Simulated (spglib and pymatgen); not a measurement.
An unreduced description of a crystal follows.

```yaml
crystal:
  lattice:
    - [0.00000, 3.58053, 12.40595]
    - [3.58053, 0.00000, 0.00000]
    - [-3.58053, 0.00000, -12.40595]
  atoms:
    - { symbol: Pt, position: [0.02041, 0.23343, 0.98753] }
    - { symbol: Pt, position: [0.02041, 0.74472, 0.49882] }
    - { symbol: Pt, position: [0.52041, 0.50019, 0.75429] }
    - { symbol: Pt, position: [0.52041, 0.98890, 0.24300] }
    - { symbol: S, position: [0.52041, 0.12268, 0.87678] }
    - { symbol: S, position: [0.52041, 0.61094, 0.36504] }
    - { symbol: S, position: [0.52041, 0.36681, 0.12091] }
    - { symbol: Se, position: [0.52041, 0.86681, 0.62091] }
```

What is the symmetry of this crystal? Give space group, standard cell and sites.

Tetragonal, point group -42m, Pearson symbol tP8; the primitive cell holds 8 atoms. Sites, in one of the equivalent choices of origin:

Space group P-4m2 (No. 115); a = b = 3.581 Å, c = 12.406 Å, α = β = γ = 90.00°

| atom | site | symmetry | x | y | z |
|---|---|---|---|---|---|
| Pt | 2g | 2mm. | 0.0000 | 0.5000 | 0.1334 |
| Pt | 2g | 2mm. | 0.5000 | 0.0000 | 0.3779 |
| Se | 1a | -4m2 | 0.0000 | 0.0000 | 0.0000 |
| S | 1d | -4m2 | 0.0000 | 0.0000 | 0.5000 |
| S | 2e | 2mm. | 0.0000 | 0.0000 | 0.2559 |

Coordinates from mp-1219732 of the Materials Project (computed, not measured). Worked out with spglib and pymatgen to 0.01 Å.
